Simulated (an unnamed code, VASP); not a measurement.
# KMgF3: VASP beside the unnamed code, part 2 of 2

One calculation is typed for both programs; each brings its own data sets and cutoff. How far apart do they land?

VASP 6.6.1 and the unnamed code.

So far: Set-up; the unnamed code: dielectric response, PBEsol.

### Step 3. VASP: dielectric response, PBEsol

Level of this step: PBEsol; plane waves and PAW (K_pv, Mg, F) (VASP).

The same cell, functional and mesh now go to VASP, with its own data sets and cutoff.

Lines of VASP's logs that name or quote its potential files are left out.

INCAR reads:

```
SYSTEM = KMgF3
PREC = Accurate
ENCUT = 480
EDIFF = 1E-08
NELM = 120
ISMEAR = 0
SIGMA = 0.05
LREAL = .FALSE.
ALGO = Normal
GGA = PS
NBANDS = 21
LWAVE = .FALSE.
LCHARG = .FALSE.
KPAR = 4
LEPSILON = .TRUE.
```

POSCAR reads:

```
KMgF3
1.0
    3.9859179942      0.0000000000      0.0000000000
    0.0000000000      3.9859179942      0.0000000000
    0.0000000000      0.0000000000      3.9859179942
K Mg F
1 1 3
Direct
    0.5000000000      0.5000000000      0.5000000000
    0.0000000000      0.0000000000      0.0000000000
    0.0000000000      0.0000000000      0.5000000000
    0.0000000000      0.5000000000      0.0000000000
    0.5000000000      0.0000000000      0.0000000000
```

KPOINTS reads:

```
Automatic mesh
0
Gamma
7 7 7
0 0 0
```

The projector-augmented-wave data sets are K_pv, Mg and F (PBE family, release 64).

Run with:

```sh
$ mpirun -np 4 vasp_std
```

Numbers of over 12 decimals in the logs are rounded to 6 here.

Log:

```text
[banner, memory and clock lines left out]
running    4 mpi-ranks, on    1 nodes
 distrk:  each k-point on    1 cores,    4 groups
 distr:  one band on    1 cores,    1 groups

 POSCAR found type information on POSCAR K MgF
 POSCAR found :  3 types and       5 ions
|                                                                             |
|               ----> ADVICE to this user running VASP <----                  |
|                                                                             |
|     You enforced a specific xc type in the INCAR file but a different       |
|     [... a line on the potential file left out ...]
|     I HOPE YOU KNOW WHAT YOU ARE DOING!                                     |
|                                                                             |

 LDA part: xc-table for (Slater+PW92), standard interpolation
 POSCAR, INCAR and KPOINTS ok, starting setup
 FFT: planning ... GRIDC
 FFT: planning ... GRID_SOFT
 FFT: planning ... GRID
 WAVECAR not read
 entering main loop
       N       E                     dE             d eps       ncg     rms          rms(c)
DAV:   1     0.206782892446E+03    0.20678E+03   -0.15097E+04   888   0.129E+03
DAV:   2    -0.151750694344E+02   -0.22196E+03   -0.21430E+03  1084   0.325E+02
DAV:   3    -0.269638816937E+02   -0.11789E+02   -0.11767E+02  1023   0.768E+01
DAV:   4    -0.270389306721E+02   -0.75049E-01   -0.75043E-01   933   0.689E+00
DAV:   5    -0.270394820091E+02   -0.55134E-03   -0.55133E-03  1004   0.535E-01    0.805E+00
DAV:   6    -0.252025000370E+02    0.18370E+01   -0.67755E+00   969   0.198E+01    0.364E+00
DAV:   7    -0.251887616124E+02    0.13738E-01   -0.24699E-01   973   0.306E+00    0.214E+00
DAV:   8    -0.251799581034E+02    0.88035E-02   -0.62381E-02   992   0.265E+00    0.345E-01
DAV:   9    -0.251785978210E+02    0.13603E-02   -0.11748E-02  1094   0.795E-01    0.931E-02
DAV:  10    -0.251788938383E+02   -0.29602E-03   -0.77751E-04   885   0.207E-01    0.522E-02
DAV:  11    -0.251788710852E+02    0.22753E-04   -0.93642E-05   970   0.722E-02    0.202E-02
DAV:  12    -0.251788726125E+02   -0.15274E-05   -0.10996E-05   889   0.240E-02    0.302E-03
DAV:  13    -0.251788726664E+02   -0.53839E-07   -0.46777E-07  1075   0.482E-03    0.108E-03
DAV:  14    -0.251788726446E+02    0.21752E-07   -0.46511E-08   893   0.161E-03    0.116E-04
DAV:  15    -0.251788726501E+02   -0.55252E-08   -0.38090E-09   550   0.442E-04
   1 F= -.25178873E+02 E0= -.25178873E+02  d E =-.622986E-11
 Linear response reoptimize wavefunctions to high precision
DAV:   1    -0.251788726508E+02   -0.71759E-09   -0.44301E-10   535   0.179E-04
DAV:   2    -0.251788726509E+02   -0.93678E-10   -0.46603E-11   420   0.542E-05
 Linear response G [H, r] |phi>, progress :
  Direction:   1
       N       E                     dE             d eps       ncg     rms
RMM:   1    -0.106582248260E+03   -0.10658E+03   -0.20910E+02  1307   0.112E+02
RMM:   2    -0.106067474609E+03    0.51477E+00   -0.10633E+01  1446   0.173E+01
RMM:   3    -0.105933135117E+03    0.13434E+00   -0.21106E-01  1552   0.216E+00
RMM:   4    -0.105932962898E+03    0.17222E-03   -0.45526E-03  1549   0.286E-01
RMM:   5    -0.105932907924E+03    0.54974E-04   -0.13782E-04  1569   0.441E-02
RMM:   6    -0.105932906602E+03    0.13227E-05   -0.75699E-06  1494   0.863E-03
RMM:   7    -0.105932906464E+03    0.13721E-06   -0.36748E-07  1246   0.179E-03
RMM:   8    -0.105932906456E+03    0.87321E-08   -0.11640E-08   959   0.414E-04
 Linear response G [H, r] |phi>, progress :
  Direction:   2
       N       E                     dE             d eps       ncg     rms
RMM:   1    -0.110138411943E+03   -0.11014E+03   -0.21502E+02  1264   0.113E+02
RMM:   2    -0.110124688677E+03    0.13723E-01   -0.11427E+01  1394   0.182E+01
RMM:   3    -0.109998293975E+03    0.12639E+00   -0.26733E-01  1554   0.241E+00
RMM:   4    -0.109998581257E+03   -0.28728E-03   -0.48376E-03  1579   0.311E-01
RMM:   5    -0.109998547267E+03    0.33990E-04   -0.14728E-04  1595   0.464E-02
RMM:   6    -0.109998546247E+03    0.10204E-05   -0.61233E-06  1558   0.930E-03
RMM:   7    -0.109998546262E+03   -0.15425E-07    0.90531E-08  1292   0.198E-03
RMM:   8    -0.109998546388E+03   -0.12536E-06    0.74640E-08  1023   0.485E-04
RMM:   9    -0.109998546393E+03   -0.48179E-08   -0.25802E-08   874   0.139E-04
 Linear response G [H, r] |phi>, progress :
  Direction:   3
       N       E                     dE             d eps       ncg     rms
RMM:   1    -0.111132456583E+03   -0.11113E+03   -0.19501E+02  1281   0.113E+02
RMM:   2    -0.110286394978E+03    0.84606E+00   -0.10161E+01  1353   0.171E+01
RMM:   3    -0.110188749029E+03    0.97646E-01   -0.25270E-01  1523   0.221E+00
RMM:   4    -0.110188850461E+03   -0.10143E-03   -0.38243E-03  1557   0.277E-01
RMM:   5    -0.110188836824E+03    0.13638E-04   -0.90897E-05  1571   0.390E-02
RMM:   6    -0.110188837173E+03   -0.34972E-06    0.45334E-06  1518   0.738E-03
RMM:   7    -0.110188838065E+03   -0.89112E-06    0.70389E-07  1258   0.158E-03
RMM:   8    -0.110188838152E+03   -0.87931E-07   -0.41822E-08   981   0.388E-04
RMM:   9    -0.110188838178E+03   -0.25568E-07   -0.10921E-08   849   0.119E-04
RMM:  10    -0.110188838177E+03    0.10377E-08   -0.67428E-09   794   0.541E-05
 Linear response to external field (no local field effect), progress :
  Direction:   1
       N       E                     dE             d eps       ncg     rms          rms(c)
RMM:   1    -0.186911111583E+00   -0.18691E+00   -0.70424E-01  1598   0.303E+00
RMM:   2    -0.186742035098E+00    0.16908E-03   -0.58645E-03  1403   0.439E-01
RMM:   3    -0.186811294989E+00   -0.69260E-04   -0.35846E-04  1492   0.681E-02
RMM:   4    -0.186815188318E+00   -0.38933E-05   -0.32332E-05  1524   0.170E-02
RMM:   5    -0.186815240817E+00   -0.52499E-07   -0.33547E-07  1320   0.206E-03
RMM:   6    -0.186815239475E+00    0.13426E-08   -0.15179E-08   931   0.339E-04
 change of polarisation eV/A/(eV/A) component  1 :     0.374    -0.042    -0.024
 dielectric tensor                  component  1 :     2.068    -0.119    -0.069
 Linear response to external field (no local field effect), progress :
  Direction:   2
       N       E                     dE             d eps       ncg     rms          rms(c)
RMM:   1    -0.219483616098E+00   -0.21948E+00   -0.81350E-01  1585   0.324E+00
RMM:   2    -0.219120172051E+00    0.36344E-03   -0.76022E-03  1383   0.486E-01
RMM:   3    -0.219222662882E+00   -0.10249E-03   -0.52766E-04  1494   0.861E-02
RMM:   4    -0.219229496908E+00   -0.68340E-05   -0.58633E-05  1543   0.241E-02
RMM:   5    -0.219229570640E+00   -0.73732E-07   -0.56952E-07  1394   0.282E-03
RMM:   6    -0.219229568201E+00    0.24384E-08   -0.25258E-08  1029   0.455E-04
 change of polarisation eV/A/(eV/A) component  2 :    -0.042     0.438    -0.032
 dielectric tensor                  component  2 :    -0.119     2.253    -0.090
 Linear response to external field (no local field effect), progress :
  Direction:   3
       N       E                     dE             d eps       ncg     rms          rms(c)
RMM:   1    -0.217092161750E+00   -0.21709E+00   -0.79698E-01  1536   0.319E+00
RMM:   2    -0.217409689536E+00   -0.31753E-03   -0.74868E-03  1403   0.457E-01
RMM:   3    -0.217497195826E+00   -0.87506E-04   -0.50212E-04  1466   0.774E-02
RMM:   4    -0.217502076030E+00   -0.48802E-05   -0.39812E-05  1511   0.174E-02
RMM:   5    -0.217502118355E+00   -0.42325E-07   -0.41579E-07  1342   0.205E-03
RMM:   6    -0.217502115688E+00    0.26672E-08   -0.16709E-08   962   0.340E-04
 change of polarisation eV/A/(eV/A) component  3 :    -0.024    -0.032     0.435
 dielectric tensor                  component  3 :    -0.069    -0.090     2.243
 Linear response to external field, progress :
  Direction:   1
       N       E                     dE             d eps       ncg     rms          rms(c)
RMM:   1    -0.207837066962E+00   -0.20784E+00   -0.77166E-01  3146   0.315E+00
RMM:   2    -0.207755880871E+00    0.81186E-04   -0.69837E-03  2788   0.460E-01    0.826E-01
RMM:   3    -0.197394319875E+00    0.10362E-01   -0.11556E-02  2732   0.583E-01    0.427E-01
RMM:   4    -0.203549350046E+00   -0.61550E-02   -0.66593E-03  2876   0.537E-01    0.112E-01
RMM:   5    -0.208430336541E+00   -0.48810E-02   -0.51237E-04  2803   0.175E-01    0.151E-02
RMM:   6    -0.208821493938E+00   -0.39116E-03   -0.20971E-05  2971   0.262E-02    0.660E-03
RMM:   7    -0.209028265999E+00   -0.20677E-03   -0.18852E-06  2910   0.100E-02    0.105E-03
RMM:   8    -0.209057428980E+00   -0.29163E-04   -0.15560E-07  3052   0.238E-03    0.420E-04
RMM:   9    -0.209053117046E+00    0.43119E-05   -0.19991E-08  2852   0.675E-04    0.707E-05
RMM:  10    -0.209052719377E+00    0.39767E-06   -0.12148E-09  2595   0.205E-04    0.740E-06
 change of polarisation eV/A/(eV/A) component  1 :     0.384    -0.033    -0.031
 dielectric tensor                  component  1 :     2.097    -0.095    -0.089
 Linear response to external field, progress :
  Direction:   2
       N       E                     dE             d eps       ncg     rms          rms(c)
RMM:   1    -0.207833913192E+00   -0.20783E+00   -0.77163E-01  3151   0.315E+00
RMM:   2    -0.207755889273E+00    0.78024E-04   -0.69804E-03  2790   0.460E-01    0.827E-01
RMM:   3    -0.197394292184E+00    0.10362E-01   -0.11562E-02  2728   0.583E-01    0.427E-01
RMM:   4    -0.203547698109E+00   -0.61534E-02   -0.66467E-03  2875   0.537E-01    0.112E-01
RMM:   5    -0.208430361322E+00   -0.48827E-02   -0.51461E-04  2808   0.175E-01    0.151E-02
RMM:   6    -0.208821086296E+00   -0.39072E-03   -0.21199E-05  2968   0.263E-02    0.662E-03
RMM:   7    -0.209028138299E+00   -0.20705E-03   -0.19112E-06  2911   0.101E-02    0.106E-03
RMM:   8    -0.209057252078E+00   -0.29114E-04   -0.15800E-07  3058   0.238E-03    0.424E-04
RMM:   9    -0.209053141300E+00    0.41108E-05   -0.20388E-08  2849   0.684E-04    0.706E-05
RMM:  10    -0.209052727869E+00    0.41343E-06   -0.12820E-09  2602   0.206E-04    0.753E-06
 change of polarisation eV/A/(eV/A) component  2 :    -0.033     0.384    -0.031
 dielectric tensor                  component  2 :    -0.095     2.097    -0.089
 Linear response to external field, progress :
  Direction:   3
       N       E                     dE             d eps       ncg     rms          rms(c)
RMM:   1    -0.207815914812E+00   -0.20782E+00   -0.77145E-01  3148   0.315E+00
RMM:   2    -0.207756184859E+00    0.59730E-04   -0.69499E-03  2791   0.459E-01    0.826E-01
RMM:   3    -0.197394924106E+00    0.10361E-01   -0.11561E-02  2735   0.583E-01    0.427E-01
RMM:   4    -0.203548704890E+00   -0.61538E-02   -0.66501E-03  2878   0.537E-01    0.112E-01
RMM:   5    -0.208430386912E+00   -0.48817E-02   -0.51468E-04  2806   0.175E-01    0.151E-02
RMM:   6    -0.208821207513E+00   -0.39082E-03   -0.21202E-05  2970   0.263E-02    0.662E-03
RMM:   7    -0.209028133221E+00   -0.20693E-03   -0.19138E-06  2907   0.101E-02    0.106E-03
RMM:   8    -0.209057377534E+00   -0.29244E-04   -0.15881E-07  3054   0.239E-03    0.426E-04
RMM:   9    -0.209053132198E+00    0.42453E-05   -0.20566E-08  2848   0.685E-04    0.707E-05
RMM:  10    -0.209052726034E+00    0.40616E-06   -0.12866E-09  2594   0.206E-04    0.756E-06
 change of polarisation eV/A/(eV/A) component  3 :    -0.029    -0.035     0.384
 dielectric tensor                  component  3 :    -0.083    -0.101     2.097
 Born effective charges drift removed
```

From OUTCAR (step 3):

```text
ion  position               nearest neighbor table
   1  0.500  0.500  0.500-   3 2.82   4 2.82   5 2.82   4 2.82   5 2.82   3 2.82   5 2.82   5 2.82
                             3 2.82   4 2.82   4 2.82   3 2.82   2 3.45   2 3.45   2 3.45   2 3.45
   2  0.000  0.000  0.000-   3 1.99   4 1.99   5 1.99   3 1.99   4 1.99   5 1.99   1 3.45   1 3.45
                             1 3.45   1 3.45   1 3.45   1 3.45   1 3.45   1 3.45
   3  0.000  0.000  0.500-   2 1.99   2 1.99   1 2.82   1 2.82   1 2.82   1 2.82
   4  0.000  0.500  0.000-   2 1.99   2 1.99   1 2.82   1 2.82   1 2.82   1 2.82
   5  0.500  0.000  0.000-   2 1.99   2 1.99   1 2.82   1 2.82   1 2.82   1 2.82

  LATTYP: Found a simple cubic cell.
 ALAT       =     3.9859179942

 Subroutine GETGRP returns: Found 48 space group operations
 (whereof 48 operations were pure point group operations)

The static configuration has the point symmetry O_h .

 Found     20 irreducible k-points:

   k-points           NKPTS =     20   k-points in BZ     NKDIM =     20   number of bands    NBANDS=     21

   dimension x,y,z NGX =    28 NGY =   28 NGZ =   28
   dimension x,y,z NGXF=    56 NGYF=   56 NGZF=   56

   ENCUT  =  480.0 eV  35.28 Ry    5.94 a.u.   7.12  7.12  7.12*2*pi/ulx,y,z

   NELECT =      30.0000    total number of electrons

 k-points in reciprocal lattice and weights: Automatic mesh
   0.00000000  0.00000000  0.00000000       0.003
   0.14285714  0.00000000  0.00000000       0.017
   0.28571429  0.00000000  0.00000000       0.017
   0.42857143  0.00000000  0.00000000       0.017
   0.14285714  0.14285714  0.00000000       0.035
   0.28571429  0.14285714  0.00000000       0.070
   0.42857143  0.14285714  0.00000000       0.070
   0.28571429  0.28571429  0.00000000       0.035
   0.42857143  0.28571429  0.00000000       0.070
[...]
0.42857143  0.42857143  0.28571429       0.070
   0.42857143  0.42857143  0.42857143       0.023

 average (electrostatic) potential at core
       1 -12.3327       2 -39.2508       3 -78.6775       4 -78.6775       5 -78.6775

  Total       -0.0212684     -0.0212684     -0.0212684     -0.0000000      0.0000000     -0.0000000
  in kB       -0.5380973     -0.5380973     -0.5380973     -0.0000000      0.0000000     -0.0000000
  external PRESSURE =      -0.5380973 kB  Pullay stress =       0.0000000 kB

  energy-cutoff  :      480.00
  volume of cell :       63.33
      direct lattice vectors                 reciprocal lattice vectors
     3.985917994  0.000000000  0.000000000     0.250883235  0.000000000  0.000000000
     0.000000000  3.985917994  0.000000000     0.000000000  0.250883235  0.000000000
     0.000000000  0.000000000  3.985917994     0.000000000  0.000000000  0.250883235

 POSITION                                       TOTAL-FORCE (eV/Angst)
 -----------------------------------------------------------------------------------
      1.99296      1.99296      1.99296         0.000000      0.000000      0.000000
      0.00000      0.00000      0.00000         0.000000      0.000000      0.000000
      0.00000      0.00000      1.99296         0.000000      0.000000      0.000000
      0.00000      1.99296      0.00000         0.000000      0.000000      0.000000
      1.99296      0.00000      0.00000         0.000000      0.000000      0.000000
 -----------------------------------------------------------------------------------
    total drift:                                0.000000      0.000000     -0.000000

 MACROSCOPIC STATIC DIELECTRIC TENSOR (including local field effects in DFT)
 ------------------------------------------------------
           2.097177    -0.000000     0.000000
          -0.000000     2.097177     0.000000
          -0.000000     0.000000     2.097177
 ------------------------------------------------------

 PIEZOELECTRIC TENSOR (including local field effects)  for field in x, y, z        (C/m^2)
          XX          YY          ZZ          XY          YZ          ZX
  --------------------------------------------------------------------------------
  x     0.00000     0.00000     0.00000     0.00000     0.00000     0.00000
  y     0.00000     0.00000     0.00000     0.00000     0.00000     0.00000
  z     0.00000     0.00000     0.00000     0.00000     0.00000     0.00000

 BORN EFFECTIVE CHARGES (including local field effects) (in |e|, cummulative output)
 ---------------------------------------------------------------------------------
 ion    1
    1     1.18654     0.00000     0.00000
    2    -0.00000     1.18654     0.00000
    3     0.00000    -0.00000     1.18654
 ion    2
    1     1.99244     0.00000     0.00000
    2     0.00000     1.99244     0.00000
    3     0.00000    -0.00000     1.99244
 ion    3
    1    -0.96413    -0.00000     0.00000
    2     0.00000    -0.96413    -0.00000
    3    -0.00000    -0.00000    -1.25071
 ion    4
    1    -0.96413     0.00000    -0.00000
    2     0.00000    -1.25071     0.00000
    3     0.00000    -0.00000    -0.96413
 ion    5
    1    -1.25071    -0.00000     0.00000
    2    -0.00000    -0.96413    -0.00000
    3     0.00000     0.00000    -0.96413
```

Energies printed during the response cycles are not total energies of the cell.

### Step 4. Differences

Known differences besides the PAW data sets themselves: VASP's response is taken on the typed mesh, the unnamed code refines its own for the field response alone; the data sets hold 40 valence electrons in the unnamed code (default PAW (the set named soft_2) files) and 30 in VASP; the cutoff is 420 eV in the unnamed code and 480 eV in VASP; the unnamed code makes its cores anew for this functional, VASP keeps those of its PBE data sets; VASP leaves aspherical gradient terms in its spheres out (LASPH is not set), the unnamed code keeps them. Total energies have different zeros and are not compared.

Compared:

```tsv
quantity	unnamed code	VASP	difference
ε∞ xx	2.12	2.10	+1.14 %
ε∞ yy	2.12	2.10	+1.14 %
ε∞ zz	2.12	2.10	+1.14 %
Born charge of K1 (mean of the diagonal) (e)	1.19	1.19	0.00
Born charge of Mg2 (mean of the diagonal) (e)	2.00	1.99	+0.01
Born charge of F3 (mean of the diagonal) (e)	-1.06	-1.06	0.00
```

### Step 5. What came out

```
difference in ε∞ xx (dielectric response, PBEsol) : 1.1 %
```

The difference in ε∞ xx is 1.1 % (dielectric response, PBEsol), within the 5 % picked in this series as the mark of a large difference. How closely two codes agree says nothing of how well the functional describes the real material.

[Lines on the potential files, build, host, timing and source positions are cut from VASP's logs without a mark.]

[Logs are printed without paths, hosts, clocks, repeated set-up lines and the standing remarks that a program may print on its own settings, such as how far it seeks lower states.]

[Hosts, paths, dates, database ids (printed as entryN), source tags and the programs' standing remarks are cut or masked in the printed files.]
